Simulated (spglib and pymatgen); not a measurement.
## Yb$_{6}$Mn$_{23}$: one structure

Space group Fm-3m (No. 225); a = b = c = 12.292 Å, α = β = γ = 90.00°

| atom | site | symmetry | x | y | z |
|---|---|---|---|---|---|
| Yb | 24e | 4m.m | 0.0000 | 0.0000 | 0.2923 |
| Mn | 4a | m-3m | 0.0000 | 0.0000 | 0.0000 |
| Mn | 24d | m.mm | 0.0000 | 0.2500 | 0.2500 |
| Mn | 32f | .3m | 0.1197 | 0.1197 | 0.1197 |
| Mn | 32f | .3m | 0.3232 | 0.3232 | 0.3232 |

Primitive lattice vectors (Å):
```
0.0000  6.1460  6.1460
6.1460  0.0000  6.1460
6.1460  6.1460  0.0000
```

Question: Give the reciprocal lattice vectors (with 2π) and the volume of the Brillouin zone.

Answer: rows in 1/Å:
```
-0.5112   0.5112   0.5112
 0.5112  -0.5112   0.5112
 0.5112   0.5112  -0.5112
```

Zone volume 0.5342 Å⁻³.

Question: Reduce the Γ-centred 4×4×4 Monkhorst–Pack mesh by symmetry and time reversal: how many points are left?

Answer: 8 of 64.

The structure is the DFT-relaxed one (GGA, GGA+U or r2SCAN) of Materials Project entry mp-1193270. By spglib and pymatgen, symprec 0.01 Å.
